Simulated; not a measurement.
# Habitual settings against a tight run: K2Zn3GeAs4 (P1, 10 atoms in the cell)

Self-consistent single point.

```
K2Zn3GeAs4
1.0
    2.92245    -7.29296     0.00000
    2.92245     7.29296     0.00000
    0.00000     0.00000     5.83328
K Zn Ge As
2 3 1 4
Cartesian
  1.40258  -3.72951   1.61152
  1.43538   3.63670   4.19918
  3.07308  -0.04608   2.87570
  2.87524   0.13812   0.04440
  0.01055   0.07302   2.90948
 -0.03197  -0.05753   0.10967
  4.48674   1.58735   4.28665
  1.41543  -1.60128   4.40054
  4.45580  -1.51468   1.44272
  1.33436   1.51389   1.45327
```

Level of theory: LDA (PW92), default PAW files made with PBE (plane waves).

Base settings: basis.ecutwfc = 420 eV; kpoints.mp_grid.grid = 3 3 3; hamiltonian.xc = lda; hamiltonian.pseudopotentials = {kind: paw} (the program's default PAW files); scf.occupations.method = cold; scf.occupations.width = 0.05 eV.

Tight run (finer mesh or higher cutoff; not a proven limit): basis.ecutwfc: 420 eV → 590 eV; kpoints.mp_grid.grid: 3 3 3 → 5 5 5; scf.convergence.dr2_threshold: default (1e-07 eV) → 1e-09 eV. It gave Fermi level (on the code's own zero) 6.91 eV; pressure -3.71 GPa; largest force (vector length) 1.310 eV/Å.

Quick runs, as changes from the base:
- A: the base itself
- B: basis.ecutwfc: 420 eV → 250 eV; hamiltonian.xc: lda → pbesol [PBEsol]
- C: basis.ecutwfc: 420 eV → 210 eV; kpoints.mp_grid.grid: 3 3 3 → 4 4 4; scf.occupations.method: cold → methfessel_paxton; scf.occupations.width: 0.05 eV → 0.272 eV; kpoints.mp_grid.shift: default → 0.5 0.5 0.5; scf.convergence.dr2_threshold: default (1e-07 eV) → 0.0001 eV
- D: kpoints.mp_grid.grid: 3 3 3 → 4 4 4; hamiltonian.xc: lda → pbesol; scf.occupations.method: cold → methfessel_paxton; scf.occupations.width: 0.05 eV → 0.5 eV [PBEsol]

Energies are extrapolated to zero smearing width, which holds to low order in the width alone.

Dashes: energy of B, D, another energy zero; time of B, under 30 s.

† marks runs with another functional, U, potentials or spin treatment: their distance from the tight run is not a convergence error alone.

The count of work is k-points × plane waves × bands × iterations; it is no time. Core times come from one kind of shared machine and are given to one figure; runs under 30 s give none.

Pressures in the table are the program's without its Pulay estimate, at a fixed set of plane waves; the tight run's value above holds the estimate.

The starting cell comes from a database of computed structures (which also holds hypothetical and non-ambient phases and stackings), without a prior relaxation at this level. Its atoms were displaced at random from the sites of space group no. 21. In the base run, with a pressure of about -4 GPa the cell is away from its equilibrium volume at this level. In the base run, forces exceed 1 eV/Å. A gap is left out here, as mesh or smearing make it unsure.

| run | energy less tight (meV/atom) | pressure less tight (GPa) | largest miss in a force vector (eV/Å) | count of work / tight | core time / tight (rough) |
|---|---|---|---|---|---|
| A | 1.7 | 0.08 | 0.127 | 0.11 | 0.1 |
| B† | – | -31.05 | 0.237 | 0.049 | – |
| C | 3435.4 | -107.99 | 0.247 | 0.065 | 0.1 |
| D† | – | 1.78 | 0.231 | 0.28 | 0.3 |

Among the runs at the tight run's level, the energy misses run from 1.7 to 3435.4 meV/atom.

Left out of this page: 2 runs of the series outside the window shown, repeating another row's setting, or not comparable.

Keys are those of the program.
